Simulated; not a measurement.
**Relaxation of the atoms of Mn₂S₃ (P1, 10 atoms in the cell) at several settings**

```
CELL_PARAMETERS angstrom
      2.95641     1.70689     5.37984
     -2.95641     1.70689     5.37984
      0.00000    -3.41377     5.37984
ATOMIC_POSITIONS crystal
  Mn 0.35646 0.34496 0.35492
  Mn 0.14935 0.14443 0.15165
  Mn 0.64762 0.65228 0.64521
  Mn 0.84797 0.85130 0.85917
  S  0.55973 0.94569 0.24625
  S  0.25478 0.55416 0.93936
  S  0.93884 0.24672 0.56083
  S  0.43911 0.05860 0.75047
  S  0.74615 0.44983 0.05291
  S  0.05999 0.75203 0.43924
```
Moments meant for the start (each program seeds them in its own way; μB, in the order of the atoms Mn Mn Mn Mn S S S S S S): 4.0 4.0 4.0 4.0 0.0 0.0 0.0 0.0 0.0 0.0.

Base: LDA (PW92), default PAW files made with PBE. Its settings: basis.ecutwfc = 420 eV; kpoints.mp_grid.grid = 3 3 3; hamiltonian.xc = lda; hamiltonian.pseudopotentials = {kind: paw} (the program's default PAW files); magnetization.spin_polarized = true; scf.occupations.method = cold; scf.occupations.width = 0.05 eV. Starting volume 16.29 Å³ per atom.

Each line gives the change from the base single point and the result:

- atoms moved at random; scf.convergence.dr2_threshold: default (1e-07 eV) → 0.001 eV; relax: default → atoms; relax.f_tol: default → 0.03 eV/Å: pressure -14.11 GPa; largest force (vector length) 0.012 eV/Å; relaxation steps 4; free energy against the base single point -39.4 meV/atom.
- atoms moved at random; relax: default → atoms; relax.f_tol: default → 0.005 eV/Å: pressure -14.11 GPa; largest force (vector length) 0.002 eV/Å; relaxation steps 5; free energy against the base single point -39.4 meV/atom.
- atoms moved at random; relax: default → atoms; relax.f_tol: default → 0.03 eV/Å: pressure -14.11 GPa; largest force (vector length) 0.011 eV/Å; relaxation steps 4; free energy against the base single point -39.4 meV/atom.

The starting cell was generated: these elements placed on a structure prototype, without a prior relaxation; it need not be a known phase or ordering of this composition. Its atoms were displaced at random. The magnetic order is the one reached from the typed start; others were not searched systematically. The program warned that, by what it read of turns of the moments, another magnetic order lies lower. In the base run, forces exceed 1 eV/Å. The program's pressure includes its estimate of the finite-basis (Pulay) stress. Without a gap this mesh is coarse (it stands for a supercell whose shortest vector is 18 Å).

Keys are those of the program.
